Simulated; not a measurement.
This concerns the formation energy of the neutral V_Sn in SnO2 (rutile, P4₂/mnm). Reaction: 24 SnO2 (rutile) → cell A + Sn (white tin).

Cell A: a supercell of 72 sites of SnO2 (rutile, P4₂/mnm) with one empty Sn site amid 6 O; partly filled levels (a metallic host or states in the gap) with PBE; spin state with PBE: parallel moments, net moment 4.0 μB a cell, k-point mesh 3×3×3.
```xyz
71
Lattice="9.6549 0.0000 0.0000 0.0000 9.6549 0.0000 0.0000 0.0000 9.7140" Properties=species:S:1:pos:R:3 pbc="T T T"
Sn     0.0127     0.0013    -0.0016
O      3.9416     0.9677     1.5897
O      0.8764     3.8597     1.6509
O      3.2298     3.6096    -0.1654
O      1.4831     1.4277    -0.0478
Sn     2.4318     2.4499     4.8418
Sn    -0.0469    -0.0242     3.2187
O      3.9218     0.9616     4.8662
O      0.9092     3.8827     4.8523
O      3.3350     3.4005     3.2876
O      1.5936     1.2107     3.4127
Sn     2.3903     2.3813     8.1151
Sn    -0.0058     0.0269     6.4697
O      3.9119     0.9470     8.1019
O      0.8995     3.8688     8.0890
O      3.3365     3.3513     6.4970
O      1.4840     1.4788     6.4595
Sn     2.4105     7.2427     1.6198
Sn     0.0232     4.8107     0.0198
O      3.9328     5.8132     1.6261
O      0.8865     8.6716     1.6149
O      3.3280     8.1828    -0.0041
O      1.4836     6.3017     0.0025
Sn     2.4282     7.2376     4.8588
Sn    -0.0076     4.8363     3.2341
O      3.9154     5.7869     4.8821
O      0.9268     8.7125     4.8533
O      3.3373     8.1820     3.2379
O      1.4922     6.3031     3.2448
Sn     2.3933     7.2466     8.0959
Sn    -0.0115     4.8273     6.4765
O      3.8960     5.7750     8.1002
O      0.9045     8.6963     8.0721
O      3.3386     8.1847     6.4827
O      1.4831     6.2993     6.4714
Sn     7.2381     2.4156     1.6202
Sn     4.8286    -0.0054     0.0068
O      8.7205     0.9389     1.6177
O      5.7564     3.8917     1.6224
O      8.1715     3.3512     0.0080
O      6.3116     1.4839     0.0007
Sn     7.2319     2.4103     4.8568
Sn     4.7974     0.0197     3.2200
O      8.6918     0.9206     4.8492
O      5.7677     3.8952     4.8640
O      8.1639     3.3468     3.2400
O      6.3045     1.4783     3.2319
Sn     7.2428     2.4197     8.0972
Sn     4.8322     0.0023     6.4783
O      8.7061     0.9338     8.0908
O      5.7830     3.9087     8.1046
O      8.1695     3.3465     6.4725
O      6.3061     1.4835     6.4816
Sn     7.2366     7.2408     1.6199
Sn     4.8636     4.8522     0.0211
O      8.7054     5.7877     1.6161
O      5.7708     8.6965     1.6239
O      8.1686     8.1961    -0.0035
O      6.3165     6.3190    -0.0119
Sn     7.2118     7.2327     4.8619
Sn     4.8062     4.8271     3.2413
O      8.7156     5.7665     4.8589
O      5.7409     8.7202     4.8475
O      8.1576     8.1628     3.2521
O      6.3055     6.2869     3.2438
Sn     7.2629     7.2516     8.0923
Sn     4.8261     4.8043     6.4853
O      8.7331     5.7634     8.1064
O      5.7595     8.7175     8.0956
O      8.1728     8.1814     6.4614
O      6.3024     6.3030     6.4923
```

Reference: Sn (white tin, I4₁/amd), 2 atoms in the cell, k-point mesh 22×22×22 on the run's own vectors. Conventional cell: a = b = 5.946 Å, c = 3.217 Å, α = β = γ = 90.00°.

Reference: SnO2 (rutile, P4₂/mnm), 72 atoms in the cell, the relaxed perfect crystal repeated, atoms not moved again, k-point mesh 3×3×3 on the run's own vectors.

Computed with an electronic-structure code (plane waves, PAW), its PAW set soft_1, cutoff 420 eV. The structures are at rest with PBE, within the held lattices; other levels are single points on them. HSE06 runs on coarser k-point meshes, mended by the PBE difference between the two meshes. Some cells are metallic or hold partly filled levels, where a hybrid on a coarse mesh is less sure. Neutral cells; Fermi-Dirac smearing of at most 0.10 eV in the solids, energies taken to zero width. The lattices are those relaxed with PBE, so at other levels the solids can be strained, which adds to the spread. Larger cells are relaxed from a start prepared with the learned potential CHGNet, on a coarser mesh till forces fall under 0.03 eV/Å, which some starts already meet. A dispersion term (D3(BJ), or D4 for r2SCAN) was computed beside these levels and is taken off wherever the name lacks it. Space groups of crystals are read within 0.01 Å. Nuclei at rest; no vibrational terms. The structures are the rest points that the relaxations reached, not proven lowest. The runs are scalar-relativistic, without spin-orbit coupling. Spin states are those reached from the starting moments, not proven ground states. No correction for cell size. The state moves with the level: A is free of partly filled levels with HSE06 but metallic or partly filled with PBE. Mesh and cell size may move defect energies by 0.1 eV or more. The value holds for the reservoirs listed; other chemical potentials shift it.

**Question.** What value does PBE give?

**Answer.** 12.06 eV, for 24 SnO2 (rutile) → cell A + Sn (white tin).

**Question.** How does the value move with the functional?

**Answer.** 
| Functional | value (eV) | less PBE |
|---|---|---|
| HSE06 | 13.82 | 1.76 |

The levels shown span 1.76 eV, from PBE (12.06) to HSE06 (13.82).

The program is a code for electronic structure.
